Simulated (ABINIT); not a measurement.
## Beyond one shot: KHgF3 (Cmmm)

How far does self-consistency move the gap of KHgF3 (Cmmm)?

Method: PBE and many-body steps on it, plane waves, in ABINIT 10.8.3.

This is a report of a sequence of runs, with most program output left out.

## (1) Starting point

The structure is orthorhombic, space group Cmmm (No. 65). The conventional cell has a = 6.200 Å, b = 6.280 Å, c = 4.405 Å, α = 90.00°, β = 90.00°, γ = 90.00°. Nearest to K lie 12 F at 3.10 to 3.14 Å. Nearest to Hg lie 6 F at 2.20 to 2.21 Å. F has 2 Hg at 2.20 Å and 4 K at 3.10 to 3.14 Å nearest. F has 2 Hg at 2.21 Å and 4 K at 3.12 Å nearest. Farther neighbours and most contacts between anions are not listed.

The cell and positions come from the Crystallography Open Database and are kept as given unless a step says otherwise. Spin-orbit coupling is left out unless a step names it.

## (2) Empty states on the mesh, 2×2×2 mesh, 89 bands

This step: ABINIT 10.8.3; DFT, PBE, plane waves, norm-conserving pseudopotentials.

The sums over transitions need many empty states on a uniform mesh; this step solves for them.

Contents of run.abi:

```
acell 3*1.0 Angstrom
rprim 
  3.100000000000 -3.140000000000 0.000000000000
  3.100000000000 3.140000000000 0.000000000000
  0.000000000000 0.000000000000 4.405000000000
ntypat 3
znucl 19 80 9
natom 5
typat 1 2 3 3 3
xred 
  0.000000000000 0.000000000000 0.500000000000
  0.500000000000 0.500000000000 0.000000000000
  0.500000000000 0.500000000000 0.500000000000
  0.500000000000 0.000000000000 0.000000000000
  0.000000000000 0.500000000000 0.000000000000
pp_dirpath "pseudos"
pseudos "K.upf, Hg.upf, F.upf"
ecut 36
ngkpt 2 2 2
nshiftk 1
shiftk 0 0 0
kptopt 1
chksymbreak 0
iscf -2
irdden 1
istwfk *1
nband 89
nbdbuf 8
tolwfr 1e-09
nstep 60
prtvol 0
indata_prefix "in"
outdata_prefix "out"
tmpdata_prefix "tmp"
```

On the command line:

```console
$ OMP_NUM_THREADS=1 mpirun -n 8 abinit run.abi > log
```

The job ended after 18 s (8 MPI ranks of Arm Neoverse V1, shared host; peak memory 0.6 GiB; 2.4 min of CPU time).

Numbers from this step:

```
gap                                                           : 0.4645 eV
k of the valence top                                          : 0.5, 0.5, 0.5
k of the conduction bottom                                    : 0, 0, 0
least direct gap                                              : 3.633 eV
k points computed                                             : 6
lowest point of the top converged band, above the valence top : 38.95 eV
```

On this mesh the gap is 0.464 eV.

The density comes from a self-consistent run that is not shown.

## (3) Screening, 2×2×2 mesh, 81 bands, screening to 106.1 eV

The RPA dielectric matrix is built and inverted for each q.

This step: RPA screening on PBE, plane waves, norm-conserving pseudopotentials.

Changes to run.abi since step 2:

```diff
@@ -23,10 +23,11 @@
 chksymbreak 0
-iscf -2
-irdden 1
 istwfk *1
-nband 89
-nbdbuf 8
-tolwfr 1e-09
-nstep 60
-prtvol 0
+occopt 1
+irdwfk 1
+optdriver 3
+nband 81
+ecuteps 3.9
+inclvkb 2
+awtr 1
+symchi 1
 indata_prefix "in"
```

It took 11 s on 8 MPI ranks; peak memory 1.5 GiB; 84 s of CPU time.

This step gave:

- ε∞ with local fields, on this mesh, along the program's q direction: 2.596
- the same without local fields: 2.761
- plasma frequency: 28.35 eV
- plane waves in the screening matrix: 203

Local fields lower ε∞ by 6 %. On a Γ-centred mesh this coarse the value itself is usually too large, while a short band sum pulls it down.

## (4) G0W0

The self-energy is evaluated for the states that the input lists, and the levels follow from it, in one-shot runs by the linearised quasiparticle equation.

This step: G0W0 on PBE, plane waves, norm-conserving pseudopotentials.

Changes to run.abi since step 3:

```diff
@@ -26,8 +26,17 @@
 irdwfk 1
-optdriver 3
+optdriver 4
 nband 81
+gwcalctyp 0
+ecutsigx 36
+symsigma 1
+nkptgw 2
+kptgw 
+  0.5000000000 0.5000000000 0.5000000000
+  0.0000000000 0.0000000000 0.0000000000
+bdgw 
+  24 27
+  24 27
 ecuteps 3.9
-inclvkb 2
-awtr 1
-symchi 1
+irdscr 1
+ppmodel 1
 indata_prefix "in"
```

Wall time 4.7 s (8 MPI ranks); peak memory 0.95 GiB.

Numbers from this step:

| Property | Result |
| --- | --- |
| G0W0 gap on the points computed | 2.104 eV |
| starting gap on the mesh | 0.4645 eV |
| k of the valence top | 0.5, 0.5, 0.5 |
| k of the conduction bottom | 0, 0, 0 |
| Z at the valence top | 0.81 |
| Z at the conduction bottom | 0.858 |
| least direct G0W0 gap on the computed points | 6.062 eV |

The gap on the mesh goes from 0.46 eV to 2.10 eV, a correction of +1.64 eV.

## (5) evGW0, cycle 1

This step: evGW0 on PBE, plane waves, norm-conserving pseudopotentials.

Changes to run.abi since step 4:

```diff
@@ -28,12 +28,20 @@
 nband 81
-gwcalctyp 0
+gwcalctyp 10
 ecutsigx 36
 symsigma 1
-nkptgw 2
+nkptgw 6
 kptgw 
+  0.0000000000 0.0000000000 0.0000000000
+  0.5000000000 0.0000000000 0.0000000000
+  0.5000000000 0.5000000000 0.0000000000
+  0.0000000000 0.0000000000 0.5000000000
+  0.5000000000 0.0000000000 0.5000000000
   0.5000000000 0.5000000000 0.5000000000
-  0.0000000000 0.0000000000 0.0000000000
 bdgw 
-  24 27
-  24 27
+  12 31
+  12 31
+  12 31
+  12 31
+  12 31
+  12 31
 ecuteps 3.9
```

Elapsed: 28 s, on 8 MPI ranks; peak memory 2.5 GiB; 3.7 min of CPU time.

Numbers from this step:

* quasiparticle gap on the mesh: 2.381 eV
* gap of the density functional on the mesh: 0.4645 eV
* k of the valence top: 0.5, 0, 0.5
* k of the conduction bottom: 0, 0, 0
* Z at the valence top: 0.81
* Z at the conduction bottom: 0.858
* least direct quasiparticle gap on the computed points: 6.589 eV

Against G0W0 in ABINIT (2×2×2 mesh, 81 bands, screening to 106.1 eV, Godby-Needs plasmon pole), the gap moves by +0.277 eV. This first cycle still uses the starting levels; it takes the full correction, at all points of the mesh, and its linearised value is 2.093 eV.

## (6) evGW0, cycle 2

The corrected levels of the last cycle go back in.

Changes to run.abi since step 5:

```diff
@@ -49,2 +49,3 @@
 ppmodel 1
+irdqps 1
 indata_prefix "in"
```

Wall time 29 s (8 MPI ranks); peak memory 2.5 GiB.

This step gave:

```
quasiparticle gap on the mesh                         : 2.321 eV
gap of the density functional on the mesh             : 0.4645 eV
k of the valence top                                  : 0.5, 0, 0.5
k of the conduction bottom                            : 0, 0, 0
least direct quasiparticle gap on the computed points : 6.453 eV
```

Against the cycle before, the gap moves by −0.060 eV.

## (7) evGW0, cycle 3

run.abi is that of step 6.

Wall time 28 s (8 MPI ranks); peak memory 2.5 GiB; 3.7 min of CPU time.

Numbers from this step:

* quasiparticle gap on the mesh: 2.315 eV
* gap of the density functional on the mesh: 0.4645 eV
* k of the valence top: 0.5, 0, 0.5
* k of the conduction bottom: 0, 0, 0
* least direct quasiparticle gap on the computed points: 6.456 eV

Against the cycle before, the gap moves by −0.006 eV.

## (8) Screening, 2×2×2 mesh, 81 bands, screening to 106.1 eV

This step: RPA screening on PBE, plane waves, norm-conserving pseudopotentials.

Changes to run.abi since step 7:

```diff
@@ -26,26 +26,13 @@
 irdwfk 1
-optdriver 4
+optdriver 3
 nband 81
+ecuteps 3.9
+inclvkb 2
+awtr 1
+symchi 1
 gwcalctyp 10
-ecutsigx 36
-symsigma 1
-nkptgw 6
-kptgw 
-  0.0000000000 0.0000000000 0.0000000000
-  0.5000000000 0.0000000000 0.0000000000
-  0.5000000000 0.5000000000 0.0000000000
-  0.0000000000 0.0000000000 0.5000000000
-  0.5000000000 0.0000000000 0.5000000000
-  0.5000000000 0.5000000000 0.5000000000
-bdgw 
-  12 31
-  12 31
-  12 31
-  12 31
-  12 31
-  12 31
-ecuteps 3.9
-irdscr 1
-ppmodel 1
-irdqps 1
+mbpt_sciss 2.726 eV
+nqptdm 1
+qptdm 
+  0 0 0
 indata_prefix "in"
```

Elapsed: 9 s, on 8 MPI ranks; peak memory 1.5 GiB.

This step gave:

```
ε∞ with local fields, on this mesh, along the program's q direction : 2.225
the same without local fields                                       : 2.361
plasma frequency                                                    : 28.35 eV
plane waves in the screening matrix                                 : 203
```

This screening uses the functional's bands under a rigid shift, the mean opening of the cycle before.

## (9) Screening, 2×2×2 mesh, 81 bands, screening to 106.1 eV

This step: RPA screening on PBE from quasiparticle energies, plane waves, norm-conserving pseudopotentials.

Changes to run.abi since step 8:

```diff
@@ -32,7 +32,11 @@
 symchi 1
+irdqps 1
 gwcalctyp 10
-mbpt_sciss 2.726 eV
-nqptdm 1
+nqptdm 5
 qptdm 
-  0 0 0
+  0.5000000000 0.0000000000 0.0000000000
+  0.5000000000 0.5000000000 0.0000000000
+  0.0000000000 0.0000000000 0.5000000000
+  0.5000000000 0.0000000000 0.5000000000
+  0.5000000000 0.5000000000 0.5000000000
 indata_prefix "in"
```

Contents of mrgscr.stdin:

```
2
merged
q0_SCR
out_SCR
1
```

On the command line:

```console
$ OMP_NUM_THREADS=1 mpirun -n 8 abinit run.abi > log; mrgscr < mrgscr.stdin
```

Elapsed: 6.3 s, on 8 MPI ranks; peak memory 1.3 GiB; 50 s of CPU time.

This step gave:

```yaml
plasma_frequency: 28.35 eV
plane_waves_in_the_screening_matrix: 203
```

This screening reads the quasiparticle levels of the cycle before.

## (10) evGW, cycle 1

This step: evGW on PBE, plane waves, norm-conserving pseudopotentials.

Changes to run.abi since step 9:

```diff
@@ -26,12 +26,10 @@
 irdwfk 1
-optdriver 3
+optdriver 4
 nband 81
-ecuteps 3.9
-inclvkb 2
-awtr 1
-symchi 1
-irdqps 1
 gwcalctyp 10
-nqptdm 5
-qptdm 
+ecutsigx 36
+symsigma 1
+nkptgw 6
+kptgw 
+  0.0000000000 0.0000000000 0.0000000000
   0.5000000000 0.0000000000 0.0000000000
@@ -41,2 +39,13 @@
   0.5000000000 0.5000000000 0.5000000000
+bdgw 
+  12 31
+  12 31
+  12 31
+  12 31
+  12 31
+  12 31
+ecuteps 3.9
+irdscr 1
+ppmodel 1
+irdqps 1
 indata_prefix "in"
```

On the command line:

```console
$ OMP_NUM_THREADS=1 mpirun -n 8 abinit run.abi > log
```

Run time: 30 s. Hardware: 8 MPI ranks; peak memory 2.5 GiB; 3.9 min of CPU time.

Numbers from this step:

- quasiparticle gap on the mesh: 2.877 eV
- gap of the density functional on the mesh: 0.4645 eV
- k of the valence top: 0.5, 0, 0.5
- k of the conduction bottom: 0, 0, 0
- least direct quasiparticle gap on the computed points: 7.167 eV

Against G0W0 in ABINIT (2×2×2 mesh, 81 bands, screening to 106.1 eV, Godby-Needs plasmon pole), the gap moves by +0.773 eV.

## (11) Screening, 2×2×2 mesh, 81 bands, screening to 106.1 eV

This step: RPA screening on PBE, plane waves, norm-conserving pseudopotentials.

Changes to run.abi since step 10:

```diff
@@ -26,26 +26,13 @@
 irdwfk 1
-optdriver 4
+optdriver 3
 nband 81
+ecuteps 3.9
+inclvkb 2
+awtr 1
+symchi 1
 gwcalctyp 10
-ecutsigx 36
-symsigma 1
-nkptgw 6
-kptgw 
-  0.0000000000 0.0000000000 0.0000000000
-  0.5000000000 0.0000000000 0.0000000000
-  0.5000000000 0.5000000000 0.0000000000
-  0.0000000000 0.0000000000 0.5000000000
-  0.5000000000 0.0000000000 0.5000000000
-  0.5000000000 0.5000000000 0.5000000000
-bdgw 
-  12 31
-  12 31
-  12 31
-  12 31
-  12 31
-  12 31
-ecuteps 3.9
-irdscr 1
-ppmodel 1
-irdqps 1
+mbpt_sciss 3.377 eV
+nqptdm 1
+qptdm 
+  0 0 0
 indata_prefix "in"
```

Run time: 8.2 s. Hardware: 8 MPI ranks; peak memory 1.5 GiB; 65 s of CPU time.

Numbers from this step:

```yaml
eps_infinity_with_local_fields_on_this_mesh_along_the_program_s_q_direction: 2.167
the_same_without_local_fields: 2.297
plasma_frequency: 28.35 eV
plane_waves_in_the_screening_matrix: 203
```

This screening uses the functional's bands under a rigid shift, the mean opening of the cycle before.

## (12) Screening, 2×2×2 mesh, 81 bands, screening to 106.1 eV

This step: RPA screening on PBE from quasiparticle energies, plane waves, norm-conserving pseudopotentials.

Changes to run.abi since step 11:

```diff
@@ -32,7 +32,11 @@
 symchi 1
+irdqps 1
 gwcalctyp 10
-mbpt_sciss 3.377 eV
-nqptdm 1
+nqptdm 5
 qptdm 
-  0 0 0
+  0.5000000000 0.0000000000 0.0000000000
+  0.5000000000 0.5000000000 0.0000000000
+  0.0000000000 0.0000000000 0.5000000000
+  0.5000000000 0.0000000000 0.5000000000
+  0.5000000000 0.5000000000 0.5000000000
 indata_prefix "in"
```

mrgscr.stdin is that of step 9.

On the command line:

```console
$ OMP_NUM_THREADS=1 mpirun -n 8 abinit run.abi > log; mrgscr < mrgscr.stdin
```

The job ended after 5.8 s (8 MPI ranks; peak memory 0.92 GiB).

This step gave:

```yaml
plasma_frequency: 28.35 eV
plane_waves_in_the_screening_matrix: 203
```

This screening reads the quasiparticle levels of the cycle before.

## (13) evGW, cycle 2

This step: evGW on PBE, plane waves, norm-conserving pseudopotentials.

Changes to run.abi since step 12:

```diff
@@ -26,12 +26,10 @@
 irdwfk 1
-optdriver 3
+optdriver 4
 nband 81
-ecuteps 3.9
-inclvkb 2
-awtr 1
-symchi 1
-irdqps 1
 gwcalctyp 10
-nqptdm 5
-qptdm 
+ecutsigx 36
+symsigma 1
+nkptgw 6
+kptgw 
+  0.0000000000 0.0000000000 0.0000000000
   0.5000000000 0.0000000000 0.0000000000
@@ -41,2 +39,13 @@
   0.5000000000 0.5000000000 0.5000000000
+bdgw 
+  12 31
+  12 31
+  12 31
+  12 31
+  12 31
+  12 31
+ecuteps 3.9
+irdscr 1
+ppmodel 1
+irdqps 1
 indata_prefix "in"
```

On the command line:

```console
$ OMP_NUM_THREADS=1 mpirun -n 8 abinit run.abi > log
```

Wall time 28 s (8 MPI ranks); peak memory 2.5 GiB; 3.7 min of CPU time.

This step gave:

* quasiparticle gap on the mesh: 2.976 eV
* gap of the density functional on the mesh: 0.4645 eV
* k of the valence top: 0.5, 0, 0.5
* k of the conduction bottom: 0, 0, 0
* least direct quasiparticle gap on the computed points: 7.29 eV

Against the cycle before, the gap moves by +0.099 eV.

## (14) Screening, 2×2×2 mesh, 81 bands, screening to 106.1 eV

This step: RPA screening on PBE, plane waves, norm-conserving pseudopotentials.

Changes to run.abi since step 13:

```diff
@@ -26,26 +26,13 @@
 irdwfk 1
-optdriver 4
+optdriver 3
 nband 81
+ecuteps 3.9
+inclvkb 2
+awtr 1
+symchi 1
 gwcalctyp 10
-ecutsigx 36
-symsigma 1
-nkptgw 6
-kptgw 
-  0.0000000000 0.0000000000 0.0000000000
-  0.5000000000 0.0000000000 0.0000000000
-  0.5000000000 0.5000000000 0.0000000000
-  0.0000000000 0.0000000000 0.5000000000
-  0.5000000000 0.0000000000 0.5000000000
-  0.5000000000 0.5000000000 0.5000000000
-bdgw 
-  12 31
-  12 31
-  12 31
-  12 31
-  12 31
-  12 31
-ecuteps 3.9
-irdscr 1
-ppmodel 1
-irdqps 1
+mbpt_sciss 3.477 eV
+nqptdm 1
+qptdm 
+  0 0 0
 indata_prefix "in"
```

It took 8.3 s on 8 MPI ranks; peak memory 1.5 GiB; 65 s of CPU time.

Numbers from this step:

```yaml
eps_infinity_with_local_fields_on_this_mesh_along_the_program_s_q_direction: 2.158
the_same_without_local_fields: 2.288
plasma_frequency: 28.35 eV
plane_waves_in_the_screening_matrix: 203
```

This screening uses the functional's bands under a rigid shift, the mean opening of the cycle before.

## (15) Screening, 2×2×2 mesh, 81 bands, screening to 106.1 eV

This step: RPA screening on PBE from quasiparticle energies, plane waves, norm-conserving pseudopotentials.

Changes to run.abi since step 14:

```diff
@@ -32,7 +32,11 @@
 symchi 1
+irdqps 1
 gwcalctyp 10
-mbpt_sciss 3.477 eV
-nqptdm 1
+nqptdm 5
 qptdm 
-  0 0 0
+  0.5000000000 0.0000000000 0.0000000000
+  0.5000000000 0.5000000000 0.0000000000
+  0.0000000000 0.0000000000 0.5000000000
+  0.5000000000 0.0000000000 0.5000000000
+  0.5000000000 0.5000000000 0.5000000000
 indata_prefix "in"
```

mrgscr.stdin is that of step 12.

On the command line:

```console
$ OMP_NUM_THREADS=1 mpirun -n 8 abinit run.abi > log; mrgscr < mrgscr.stdin
```

Elapsed: 5.8 s, on 8 MPI ranks; peak memory 0.92 GiB.

Numbers from this step:

- plasma frequency: 28.35 eV
- plane waves in the screening matrix: 203

This screening reads the quasiparticle levels of the cycle before.

(Part 1 of 2 ends here.)

[Paths, hosts, dates, memory and timing lines, banners, echoed tables and standing remarks are left out of the program output.]

[Logs are printed without paths, hosts, clocks, repeated set-up lines and the standing remarks that a program may print on its own settings, such as how far it seeks lower states.]

[Runs of the session that timed out or met a known fault of the program may be left out.]

[Hosts, paths, dates, database ids (printed as entryN), source tags and the programs' standing remarks are cut or masked in the printed files.]

[G0W0 gaps are taken among the corrected bands and points alone; a level outside them can change the order at an edge.]

[Where the unnamed code stands beside ABINIT at settings called matched, ABINIT's density can come from a denser mesh and the files from another edition; pairs whose starting gaps differed by over 0.03 eV were left out, so agreement reads better than it is.]
